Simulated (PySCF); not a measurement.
CH8OSi2, SMILES O[SiH2]C[SiH3]. Atoms are numbered in the order given.

```xyz
12

O      2.4973     0.5274     0.2015
Si     0.8490     0.6474     0.4452
C     -0.1273    -0.5953    -0.5674
Si    -1.9819    -0.6412    -0.2379
H      2.8299     0.8087    -0.6581
H      0.3563     2.0223     0.1075
H      0.6495     0.3815     1.8955
H      0.0233    -0.3898    -1.6437
H      0.2857    -1.6031    -0.3766
H     -2.2502    -0.9870     1.1911
H     -2.6511    -1.6592    -1.1041
H     -2.5970     0.6919    -0.5208
```

The structure is a stationary point at r2SCAN-D4/def2-SVP. One conformer was computed; it need not be the lowest.

Calculation: PBE/pcSseg-1 (PySCF).

GIAO shieldings, no solvent; atoms listed in one row are averaged. δ = σ(ref) − σ: ¹⁷O against H2O (σ = 334.3 ppm); ²⁹Si against TMS (σ = 335.4 ppm); ¹³C against TMS (σ = 182.0 ppm); ¹H against TMS (σ = 31.49 ppm), references at their B3LYP-D3(BJ)/def2-TZVP geometries, non-relativistic.

Question: Estimate the chemical shifts. (The exact figures need the calculation; the answer reports its results.)

Answer: 
```
nucleus          atoms  count  δ (ppm)
-------  -------------  -----  -------
¹⁷O                 O1      1     38.3
²⁹Si               Si2      1     -9.4
²⁹Si               Si4      1    -79.8
¹³C                 C3      1     -1.2
¹H                  H6      1     5.55
¹H                  H7      1     5.22
¹H       H10, H11, H12      3     4.23
¹H                  H5      1     0.85
¹H                  H9      1     0.60
¹H                  H8      1     0.37
```
